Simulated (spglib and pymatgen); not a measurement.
**Nd2Cu(GeO4)2: one structure**

```cif
data_Cu4Ge8Nd8O32
_chemical_formula_sum 'Nd8 Cu4 Ge8 O32'
_space_group_name_H-M_alt 'Cm'
_space_group_IT_number 8
_space_group_name_Hall 'C -2y'
_cell_length_a 9.92427
_cell_length_b 15.44075
_cell_length_c 5.21112
_cell_angle_alpha 90.000
_cell_angle_beta 120.689
_cell_angle_gamma 90.000
loop_
_atom_site_label
_atom_site_type_symbol
_atom_site_symmetry_multiplicity
_atom_site_Wyckoff_symbol
_atom_site_fract_x
_atom_site_fract_y
_atom_site_fract_z
_atom_site_occupancy
Nd1 Nd 4 b 0.26000 0.37880 0.29020 1
Nd2 Nd 4 b 0.25750 0.12080 0.79870 1
Cu1 Cu 4 b 0.47040 0.29320 0.99160 1
Ge1 Ge 2 a 0.49960 0.50000 0.98860 1
Ge2 Ge 4 b 0.01630 0.28950 0.53320 1
Ge3 Ge 2 a 0.00440 0.50000 0.58900 1
O1 O 4 b 0.35210 0.24100 0.17240 1
O2 O 2 a 0.33530 0.00000 0.62290 1
O3 O 2 a 0.16830 0.50000 0.95640 1
O4 O 2 a 0.16920 0.00000 0.95250 1
O5 O 4 b 0.01130 0.17360 0.68700 1
O6 O 4 b 0.00340 0.40790 0.37330 1
O7 O 4 b 0.49400 0.40670 0.19000 1
O8 O 4 b 0.00560 0.32760 0.85280 1
O9 O 2 a 0.33880 0.50000 0.61190 1
O10 O 4 b 0.19430 0.26670 0.54150 1
```

### Question
Treat the ions as point charges Nd +3, Cu +2, Ge +4, O -2: what are the Madelung potentials and the lattice sum per formula unit?

### Answer
Ewald energy -484.05 eV per Nd2Cu(GeO4)2 (-46704 kJ/mol). Potentials: Nd (4b at 0.260, 0.379, 0.290) -29.36 V, Nd (4b at 0.257, 0.121, 0.799) -29.53 V, Cu (4b) -24.59 V, Ge (2a at 0.500, 0.500, 0.989) -45.90 V, Ge (4b) -44.00 V, Ge (2a at 0.004, 0.500, 0.589) -44.59 V, O (4b at 0.352, 0.241, 0.172) 24.46 V, O (2a at 0.335, 0.000, 0.623) 23.72 V, O (2a at 0.168, 0.500, 0.956) 23.95 V, O (2a at 0.169, 0.000, 0.953) 22.90 V, O (4b at 0.011, 0.174, 0.687) 23.52 V, O (4b at 0.003, 0.408, 0.373) 25.65 V, O (4b at 0.494, 0.407, 0.190) 22.76 V, O (4b at 0.006, 0.328, 0.853) 25.06 V, O (2a at 0.339, 0.500, 0.612) 23.32 V, O (4b at 0.194, 0.267, 0.541) 24.24 V (zero of potential: the cell average). This is the point-charge term alone, without repulsion, polarisation or covalency.

Structure: Materials Project mp-558708, relaxed with DFT. Worked out with spglib and pymatgen to 0.01 Å.
